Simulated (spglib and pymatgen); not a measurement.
## Nd5Ga3 structure problem

An unreduced description of a crystal follows.

```
Nd5Ga3
1.0
   -2.48217    -6.10889    -4.30891
   13.71923    -2.74081    -4.01731
    6.05586    -6.79803    -1.05050
Ga Nd
6 10
Direct
  0.54687   0.62535   0.09839
  0.77867   0.12535   0.09839
  0.27867   0.99125   0.86659
  0.27867   0.49125   0.86659
  0.77867   0.35715   0.63479
  0.01047   0.85715   0.63479
  0.77867   0.41789   0.21573
  0.27867   0.74125   0.86659
  0.27867   0.24125   0.86659
  0.42953   0.91789   0.21573
  0.77867   0.06461   0.51745
  0.12781   0.26703   0.51745
  0.77867   0.76703   0.51745
  0.77867   0.71547   0.21573
  0.42953   0.21547   0.21573
  0.12781   0.56461   0.51745
```

### Question
What is the symmetry of this crystal? Give space group, standard cell and sites.

### Answer
Tetragonal, point group 4/mmm, Pearson symbol tI32; the primitive cell holds 16 atoms. Sites, in one of the equivalent choices of origin:

Space group I4/mcm (No. 140); a = b = 7.877 Å, c = 14.556 Å, α = β = γ = 90.00°

```json
[
 {"atom": "Nd", "site": "4c", "symmetry": "4/m..", "x": "0.0000", "y": "0.0000", "z": "0.0000"},
 {"atom": "Nd", "site": "16l", "symmetry": "..m", "x": "0.3254", "y": "0.1746", "z": "0.1488"},
 {"atom": "Ga", "site": "4a", "symmetry": "422", "x": "0.0000", "y": "0.0000", "z": "0.2500"},
 {"atom": "Ga", "site": "8h", "symmetry": "m.2m", "x": "0.1159", "y": "0.3841", "z": "0.0000"}
]
```

Structure: Materials Project mp-1106252, relaxed with DFT. Analysis: spglib and pymatgen, 0.01 Å.
